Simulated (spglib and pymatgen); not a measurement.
Nd(GeRh)2 in I4/mmm

Space group I4/mmm (No. 139); a = 4.1579 Å, b = 4.1579 Å, c = 10.4585 Å, α = 90.00°, β = 90.00°, γ = 90.00°

| atom | site | symmetry | x | y | z |
|---|---|---|---|---|---|
| Nd | 2a | 4/mmm | 0.0000 | 0.0000 | 0.0000 |
| Ge | 4e | 4mm | 0.0000 | 0.0000 | 0.3752 |
| Rh | 4d | -4m2 | 0.0000 | 0.5000 | 0.2500 |

The cell is strained by -2 % along [100]; perpendicular directions and fractional coordinates are kept.

Task: What space group results, and how do the sites split?

Result: Orthorhombic, point group mmm (order 8, from 16), Pearson symbol oI10. (No energy is implied.) Sites in one of the equivalent settings:

Space group Immm (No. 71); a = 4.075 Å, b = 4.158 Å, c = 10.458 Å, α = β = γ = 90.00°

| atom | site | symmetry | x | y | z |
|---|---|---|---|---|---|
| Nd | 2a | mmm | 0.0000 | 0.0000 | 0.0000 |
| Ge | 4i | mm2 | 0.0000 | 0.0000 | 0.3752 |
| Rh | 4j | mm2 | 0.0000 | 0.5000 | 0.2500 |

Coordinates from mp-4920 of the Materials Project (computed, not measured). (spglib and pymatgen; tolerance 0.01 Å.)
